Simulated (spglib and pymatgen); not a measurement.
An unreduced description of a crystal follows.

```
CoMoP2
1.0
    4.94121    -2.85281     0.00000
    3.29414     0.00000    11.10635
    4.94121    -2.85281    11.10635
Co Mo P
2 2 4
Direct
  0.68422   0.49238   0.90941
  0.18422   0.49238   0.40941
  0.93422   0.49238   0.65941
  0.43422   0.49238   0.15941
  0.40875   0.49238   0.51822
  0.95970   0.49238   0.30060
  0.24208   0.49238   0.01822
  0.12637   0.49238   0.80060
```

Task: What is the symmetry of this crystal? Give space group, standard cell and sites.

Result: Hexagonal, point group 6/mmm, Pearson symbol hP8; the primitive cell holds 8 atoms. Sites, in one of the equivalent choices of origin:

Space group P6₃/mmc (No. 194); a = 3.2941 Å, b = 3.2941 Å, c = 11.1064 Å, α = 90.00°, β = 90.00°, γ = 120.00°

| atom | site | symmetry | x | y | z |
|---|---|---|---|---|---|
| Co | 2a | -3m. | 0.0000 | 0.0000 | 0.0000 |
| Mo | 2b | -6m2 | 0.0000 | 0.0000 | 0.2500 |
| P | 4f | 3m. | 0.3333 | 0.6667 | 0.1088 |

Structure: Materials Project mp-1025557, relaxed with DFT. Worked out with spglib and pymatgen to 0.01 Å.
